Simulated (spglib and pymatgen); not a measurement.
# Dy₂(Ga₃Rh)₃ structure problem

```cif
data_Dy8Ga36Rh12
_chemical_formula_sum 'Dy8 Ga36 Rh12'
_space_group_name_H-M_alt 'Cmcm'
_space_group_IT_number 63
_space_group_name_Hall '-C 2c 2'
_cell_length_a 12.92191
_cell_length_b 7.50031
_cell_length_c 9.48058
_cell_angle_alpha 90.000
_cell_angle_beta 90.000
_cell_angle_gamma 90.000
loop_
_space_group_symop_operation_xyz
  'x, y, z'
  '-x, -y, -z'
  '-x, -y, z+1/2'
  'x, y, -z+1/2'
  'x, -y, -z'
  '-x, y, z'
  '-x, y, -z+1/2'
  'x, -y, z+1/2'
  'x+1/2, y+1/2, z'
  '-x+1/2, -y+1/2, -z'
  '-x+1/2, -y+1/2, z+1/2'
  'x+1/2, y+1/2, -z+1/2'
  'x+1/2, -y+1/2, -z'
  '-x+1/2, y+1/2, z'
  '-x+1/2, y+1/2, -z+1/2'
  'x+1/2, -y+1/2, z+1/2'
loop_
_atom_site_label
_atom_site_type_symbol
_atom_site_symmetry_multiplicity
_atom_site_Wyckoff_symbol
_atom_site_fract_x
_atom_site_fract_y
_atom_site_fract_z
_atom_site_occupancy
Dy1 Dy 8 g 0.33564 0.33362 0.25000 1
Ga1 Ga 4 c 0.00000 0.12814 0.25000 1
Ga2 Ga 16 h 0.16628 0.16824 0.07777 1
Ga3 Ga 8 f 0.00000 0.66547 0.06604 1
Ga4 Ga 8 g 0.10401 0.44129 0.25000 1
Rh1 Rh 8 e 0.32854 0.00000 0.00000 1
Rh2 Rh 4 a 0.00000 0.00000 0.00000 1
```

Compute the powder pattern for Ag Kα radiation (λ = 0.560885 Å).

Simulated powder pattern, Ag Kα, λ = 0.560885 Å (kinematic, ideal powder, no thermal factors, no anomalous dispersion; the 30 strongest lines at most, above 1 %, up to 2θ = 30°):

```
2θ (°)  I/Imax (%)          hkl
------  ----------  -----------
9.26            10        (311)
10.49           12        (221)
10.94           10        (022)
10.97           21        (312)
12.06           10        (402)
13.12          8.0        (130)
13.33           49        (023)
13.35          100        (313)
13.59           46  (004)+(421)
14.78           14        (132)
14.84           14        (512)
14.90           87        (330)
14.96           43        (600)
16.11           13        (314)
16.39          9.6        (332)
16.67           12        (423)
18.58           15        (622)
20.03          8.8        (043)
20.09           18        (623)
20.22           16        (334)
20.27          7.7        (604)
22.21          8.3        (026)
22.22           16        (316)
23.89          7.4        (642)
25.06           20        (353)
25.10           19        (643)
25.16           19        (913)
25.93          8.1  (060)+(227)
26.03           14        (930)
26.89           15        (626)
```

Structure: Materials Project mp-1213121, relaxed with DFT. By spglib and pymatgen, symprec 0.01 Å.
